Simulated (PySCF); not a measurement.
Gas-phase reaction: Al2H6 + 4 F ⇌ 2 AlF2 + 6 H

Computed with PySCF and rigid-rotor harmonic-oscillator thermochemistry at 1 bar. † marks an energy on the PBE0/def2-TZVP geometry and frequencies; other levels use their own. CCSD(T) freezes the core. Open shells (unrestricted): F (multiplicity 2), AlF2 (multiplicity 2), H (multiplicity 2); the rest are closed-shell singlets. Spin-orbit splitting is ignored; it lowers the true energy and changes the entropy of F. Al2H6: computed as isolated molecules; such fragments, hydroxides, amides, oligomers or adducts are transient or little studied in the gas. CCSD(T) isn't extrapolated to the basis-set limit.

| level | ΔH°(298 K), kJ |
|---|---|
| BLYP/def2-TZVP† | -435 |
| CCSD(T)/def2-SVP† | -281 |
| HF/def2-TZVP† | -243 |
| PBE/def2-TZVP† | … |
| PBE0/def2-TZVP | … |
| LDA/def2-TZVP† | … |
| ωB97M-V/def2-TZVP† | -353 |

Q: What belongs in the gaps?

A: 
- PBE/def2-TZVP†, ΔH°(298 K), kJ: -488
- PBE0/def2-TZVP, ΔH°(298 K), kJ: -385
- LDA/def2-TZVP†, ΔH°(298 K), kJ: -576
